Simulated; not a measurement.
Input (B3LYP-D3(BJ)/def2-TZVP):

Input for the program:
```yaml
crystal:
  periodic: [false, false, false]
  atoms:
    - {symbol: Na, position_ang: [-0.00000000, -0.00000000, -0.15683307]}
    - {symbol: H, position_ang: [0.00000000, 0.00000000, 1.72516373]}
basis:
  gaussian:
    orbitals: def2-TZVP
hamiltonian:
  xc: b3lyp
  dispersion: d3bj
phonons: {temperatures: {t_min: 298.15, t_max: 298.15, t_step: 100}}
```

Output:

```
Functional definition: B3LYP
integrals: 0.01 GiB planned
321 factors; their error is unknown
mean field: 0.08 GiB planned
mean field evaluation 1: about -4430.4416 eV, gradient 1.6e1 eV
mean field evaluation 2: about -4428.5630 eV, gradient 2.0e1 eV
mean field evaluation 4: about -4431.7827 eV, gradient 6.6e-1 eV
mean field evaluation 8: about -4431.8068 eV, gradient 8.5e-3 eV
mean field -4431.80678966 eV, -162.8658955335 hartree, gradient 3.3e-5 eV, S^2 0.000000; 0 other end points of the search recorded, 0 dependent functions left out
the calculation of the forces begins
reference -4431.80698860 eV, -162.8659028442 hartree; 6, 6 occupied and 32, 32 virtual orbitals, 321 factors
these checks for a lower state are left out or cut short: stability, starts, cluster_reference, orbital_swaps, neighbouring_geometries, increment
integrals: 0.01 GiB planned
321 factors; their error is unknown
mean field: 0.08 GiB planned
mean field evaluation 16: about -4431.8068 eV, gradient 1.9e-6 eV
mean field -4431.80678966 eV, -162.8658955335 hartree, gradient 1.1e-6 eV, S^2 0.000000; 0 other end points of the search recorded, 0 dependent functions left out
the calculation of the forces begins
reference -4431.80698859 eV, -162.8659028441 hartree; 6, 6 occupied and 32, 32 virtual orbitals, 321 factors
these checks for a lower state are left out or cut short: stability, starts, cluster_reference, orbital_swaps, neighbouring_geometries, increment
integrals: 0.01 GiB planned
321 factors; their error is unknown
mean field: 0.08 GiB planned
mean field -4431.80678966 eV, -162.8658955335 hartree, gradient 1.1e-6 eV, S^2 0.000000; 0 other end points of the search recorded, 0 dependent functions left out
the calculation of the forces begins
reference -4431.80698859 eV, -162.8659028441 hartree; 6, 6 occupied and 32, 32 virtual orbitals, 321 factors
these checks for a lower state are left out or cut short: stability, starts, cluster_reference, orbital_swaps, neighbouring_geometries, increment
integrals: 0.01 GiB planned
321 factors; their error is unknown
mean field: 0.08 GiB planned
mean field evaluation 32: about -4431.8068 eV, gradient 2.1e-6 eV
mean field -4431.80678966 eV, -162.8658955335 hartree, gradient 1.1e-6 eV, S^2 0.000000; 0 other end points of the search recorded, 0 dependent functions left out
the calculation of the forces begins
reference -4431.80698859 eV, -162.8659028441 hartree; 6, 6 occupied and 32, 32 virtual orbitals, 321 factors
these checks for a lower state are left out or cut short: stability, starts, cluster_reference, orbital_swaps, neighbouring_geometries, increment
integrals: 0.01 GiB planned
321 factors; their error is unknown
mean field: 0.08 GiB planned
mean field -4431.80678966 eV, -162.8658955335 hartree, gradient 1.1e-6 eV, S^2 0.000000; 0 other end points of the search recorded, 0 dependent functions left out
the calculation of the forces begins
reference -4431.80698859 eV, -162.8659028441 hartree; 6, 6 occupied and 32, 32 virtual orbitals, 321 factors
these checks for a lower state are left out or cut short: stability, starts, cluster_reference, orbital_swaps, neighbouring_geometries, increment
integrals: 0.01 GiB planned
321 factors; their error is unknown
mean field: 0.08 GiB planned
mean field -4431.80677623 eV, -162.8658950399 hartree, gradient 2.1e-6 eV, S^2 0.000000; 0 other end points of the search recorded, 0 dependent functions left out
the calculation of the forces begins
reference -4431.80697514 eV, -162.8659023497 hartree; 6, 6 occupied and 32, 32 virtual orbitals, 321 factors
these checks for a lower state are left out or cut short: stability, starts, cluster_reference, orbital_swaps, neighbouring_geometries, increment
integrals: 0.01 GiB planned
321 factors; their error is unknown
mean field: 0.08 GiB planned
mean field -4431.80677224 eV, -162.8658948931 hartree, gradient 2.6e-6 eV, S^2 0.000000; 0 other end points of the search recorded, 0 dependent functions left out
the calculation of the forces begins
reference -4431.80697119 eV, -162.8659022047 hartree; 6, 6 occupied and 32, 32 virtual orbitals, 321 factors
these checks for a lower state are left out or cut short: stability, starts, cluster_reference, orbital_swaps, neighbouring_geometries, increment
integrals: 0.01 GiB planned
321 factors; their error is unknown
mean field: 0.08 GiB planned
mean field -4431.80678966 eV, -162.8658955335 hartree, gradient 1.1e-6 eV, S^2 0.000000; 0 other end points of the search recorded, 0 dependent functions left out
the calculation of the forces begins
reference -4431.80698859 eV, -162.8659028441 hartree; 6, 6 occupied and 32, 32 virtual orbitals, 321 factors
these checks for a lower state are left out or cut short: stability, starts, cluster_reference, orbital_swaps, neighbouring_geometries, increment
integrals: 0.01 GiB planned
321 factors; their error is unknown
mean field: 0.08 GiB planned
mean field evaluation 64: about -4431.8068 eV, gradient 9.1e-3 eV
mean field -4431.80678966 eV, -162.8658955335 hartree, gradient 1.1e-6 eV, S^2 0.000000; 0 other end points of the search recorded, 0 dependent functions left out
the calculation of the forces begins
reference -4431.80698859 eV, -162.8659028441 hartree; 6, 6 occupied and 32, 32 virtual orbitals, 321 factors
these checks for a lower state are left out or cut short: stability, starts, cluster_reference, orbital_swaps, neighbouring_geometries, increment
integrals: 0.01 GiB planned
321 factors; their error is unknown
mean field: 0.08 GiB planned
mean field -4431.80678966 eV, -162.8658955335 hartree, gradient 1.1e-6 eV, S^2 0.000000; 0 other end points of the search recorded, 0 dependent functions left out
the calculation of the forces begins
reference -4431.80698859 eV, -162.8659028441 hartree; 6, 6 occupied and 32, 32 virtual orbitals, 321 factors
these checks for a lower state are left out or cut short: stability, starts, cluster_reference, orbital_swaps, neighbouring_geometries, increment
integrals: 0.01 GiB planned
321 factors; their error is unknown
mean field: 0.08 GiB planned
mean field -4431.80678966 eV, -162.8658955335 hartree, gradient 1.1e-6 eV, S^2 0.000000; 0 other end points of the search recorded, 0 dependent functions left out
the calculation of the forces begins
reference -4431.80698859 eV, -162.8659028441 hartree; 6, 6 occupied and 32, 32 virtual orbitals, 321 factors
these checks for a lower state are left out or cut short: stability, starts, cluster_reference, orbital_swaps, neighbouring_geometries, increment
integrals: 0.01 GiB planned
321 factors; their error is unknown
mean field: 0.08 GiB planned
mean field -4431.80677224 eV, -162.8658948931 hartree, gradient 2.6e-6 eV, S^2 0.000000; 0 other end points of the search recorded, 0 dependent functions left out
the calculation of the forces begins
reference -4431.80697119 eV, -162.8659022047 hartree; 6, 6 occupied and 32, 32 virtual orbitals, 321 factors
these checks for a lower state are left out or cut short: stability, starts, cluster_reference, orbital_swaps, neighbouring_geometries, increment
integrals: 0.01 GiB planned
321 factors; their error is unknown
mean field: 0.08 GiB planned
mean field evaluation 96: about -4431.8068 eV, gradient 2.1e-6 eV
mean field -4431.80677623 eV, -162.8658950399 hartree, gradient 2.1e-6 eV, S^2 0.000000; 0 other end points of the search recorded, 0 dependent functions left out
the calculation of the forces begins
reference -4431.80697514 eV, -162.8659023497 hartree; 6, 6 occupied and 32, 32 virtual orbitals, 321 factors
Total energy: -4431.82095273 eV, -162.8664160165 hartree
Atom 0 at    -0.000000    -0.000000    -0.156833 Å, force    -0.000000     0.000000    -0.000029 eV/Å
Atom 1 at     0.000000     0.000000     1.725164 Å, force    -0.000000    -0.000000     0.000029 eV/Å
Dipole moment:    -0.000000    -0.000000    -1.253048 e Å
Vibrations: 1179.29 cm⁻¹, zero-point energy 0.073107 eV
```
